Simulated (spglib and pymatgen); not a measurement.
Simulated powder pattern, Fe Kα, λ = 1.93735 Å (kinematic, ideal powder, no thermal factors, no anomalous dispersion; the 14 strongest lines at most, above 1 %, up to 2θ = 90°):

```csv
2θ (°),I/Imax (%)
24.97,25
30.26,16
33.93,41
39.62,54
42.59,100
43.32,9.7
48.74,22
51.24,19
62.88,15
65.10,17
70.88,23
72.93,16
73.41,13
87.30,16
```

Q: Pick the candidate that matches the pattern.
A. NdScSi, I4/mmm (No. 139), a = b = 4.2883 Å, c = 15.8771 Å, α = β = γ = 90.00°
B. Sc(CoSi)2, I4/mmm (No. 139), a = b = 3.7492 Å, c = 9.5391 Å, α = β = γ = 90.00°
C. GdScSi, I4/mmm (No. 139), a = b = 4.2279 Å, c = 15.5836 Å, α = β = γ = 90.00°
D. Pr2ScSi2, P4/mbm (No. 127), a = b = 7.4233 Å, c = 4.4806 Å, α = β = γ = 90.00°

A: D, Pr2ScSi2, P4/mbm (No. 127), a = b = 7.4233 Å, c = 4.4806 Å, α = β = γ = 90.00°

Other candidates: Sc(CoSi)2, DFT-relaxed, Materials Project mp-4131; NdScSi, DFT-relaxed, Materials Project mp-1077558; GdScSi, DFT-relaxed, Materials Project mp-22480.

The structure is the DFT-relaxed one (GGA, GGA+U or r2SCAN) of Materials Project entry mp-1205499. (spglib and pymatgen; tolerance 0.01 Å.)
